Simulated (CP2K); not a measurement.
CP2K 2026.2, DFT, PBE, Gaussian and plane waves, DZVP-MOLOPT bases, GTH-PBE potentials: S, atoms displaced (from the phase in space group 154, mp-555760) (S9), 9 atoms. Basis and mesh were picked for this test and aren't claimed converged.

```
Item                                                        Result
--------------------------------  --------------------------------
cell                              7.85, 7.85, 4.37 Å; 90, 90, 120°
distance to the nearest atom                        2.02 to 2.07 Å
task                                                           scf
basis                                      S=DZVP-MOLOPT-SR-GTH-q6
GLOBAL/RUN_TYPE                                       ENERGY_FORCE
GLOBAL/PRINT_LEVEL                                             LOW
QS/METHOD                                                      GPW
QS/EPS_DEFAULT                                               1e-12
MGRID/CUTOFF                                                280 Ry
MGRID/REL_CUTOFF                                             50 Ry
SCF/SCF_GUESS                                               ATOMIC
SCF/EPS_SCF                                                  1e-06
SCF/MAX_SCF                                                    150
SCF/DIAGONALIZATION/ALGORITHM                             STANDARD
SCF/ADDED_MOS                                                    6
SCF/SMEAR/METHOD                                       FERMI_DIRAC
SCF/SMEAR/ELECTRONIC_TEMPERATURE                           [K] 300
KPOINTS/SCHEME                                MONKHORST-PACK 4 4 6
KPOINTS/GAMMA_CENTERED                                           T
GLOBAL/PREFERRED_DIAG_LIBRARY                       ELPA (default)
MGRID/NGRIDS                                           4 (default)
basis functions                                                117
```

Settings of this run: SCF/MIXING/METHOD = BROYDEN_MIXING, SCF/MIXING/ALPHA = 0.4, SCF/MIXING/NBUFFER = 8, SCF/MIXING/NMIXING = 2, SCF/MIXING/BETA = 2.5, SCF/MIXING/NSKIP = 0; 2 ranks.

```tsv
step	method	convergence	change of energy (Ha)
1	NoMix/Diag.	0.37582161	-9.23E+01
2	Broy./Diag.	0.00458364	7.35E-01
3	Broy./Diag.	0.02016189	1.48E-02
4	Broy./Diag.	0.00210122	-1.44E-01
5	Broy./Diag.	0.00354846	-1.30E-01
6	Broy./Diag.	0.00094364	-4.25E-02
7	Broy./Diag.	0.00071722	-2.29E-02
8	Broy./Diag.	0.00050670	1.07E-02
9	Broy./Diag.	0.00014338	1.11E-02
10	Broy./Diag.	0.00029764	1.67E-02
11	Broy./Diag.	0.00006812	5.56E-03
12	Broy./Diag.	0.00011396	2.41E-03
13	Broy./Diag.	0.00004094	2.20E-04
14	Broy./Diag.	0.00002544	-3.92E-04
15	Broy./Diag.	0.00002317	2.41E-06
16	Broy./Diag.	0.00000647	-1.11E-04
17	Broy./Diag.	0.00001392	6.82E-05
18	Broy./Diag.	0.00000383	-1.10E-04
19	Broy./Diag.	0.00000392	-8.60E-05
20	Broy./Diag.	0.00000247	-7.92E-05
21	Broy./Diag.	0.00000087	-3.19E-05
```

It converged after 21 SCF steps.

### Question
The cycle is slow. Which setting should be changed?

### Answer
One answer among several that fit: SCF/MIXING/BETA = 0.5 (default) (11 SCF steps) or SCF/MIXING/BETA = 0.25 (11 SCF steps), all else kept. The other changes of this size gave: SCF/MIXING/BETA = 1.5 (19). The first change moves the result by: energy under 0.001 meV/atom, forces (largest component) 0.044 meV/Å. Counts are of single runs.
